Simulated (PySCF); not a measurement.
Vertical excitations of a molecule CH₇FN₂Si₂ from PySCF with TDDFT-LC-ωPBE/def2-SVPD, as energy in eV (oscillator strength): 5.80 (0.019), 6.43 (0.015), 6.63 (0.017), 7.03 (0.040), 7.15 (0.027), 7.31 (0.140), 7.42 (0.017), 7.64 (0.246), 7.89 (0.030), 8.14 (0.022). Lowest triplet (TDA): 4.89 eV. Geometry optimised at B3LYP-D3(BJ)/def2-SVP. The values are those of a single conformer.

**Question.** Identify the compound among the candidates.
A. N[Si@@H]1C[Si@@H](F)N1
B. N[Si@]1(F)CN[SiH2]1
C. N[SiH2]/C=N/[SiH2]F
D. N[Si@H]1NC[Si@H]1F

**Answer.** D, N[Si@H]1NC[Si@H]1F
